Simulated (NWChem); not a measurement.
# C2H7FSi; SMILES C[SiH2]CF

```xyz
11

C     -1.0099     1.5494     0.1379
Si     0.6086     0.6542    -0.1701
C      0.4588    -1.1533     0.4077
F     -0.6129    -1.7471    -0.2368
H     -1.2273     1.6159     1.2151
H     -0.9900     2.5705    -0.2718
H     -1.8328     0.9991    -0.3434
H      0.9400     0.6588    -1.6282
H      1.7422     1.2847     0.5800
H      0.2942    -1.2107     1.4994
H      1.3752    -1.7296     0.1879
```
Atoms are numbered in this order, from 1.

Computed with NWChem. Structure relaxed at the PBE0/def2-SVP level.

For level Hartree-Fock/def2-TZVP:

```yaml
highest occupied level (eV): -11.97
orbital gap (eV): 15.30
dipole (D): 1.63
```

### Question
What are these values for level B3LYP/def2-TZVP?

### Answer
highest occupied level (eV): -8.20
orbital gap (eV): 8.67
dipole (D): 1.40
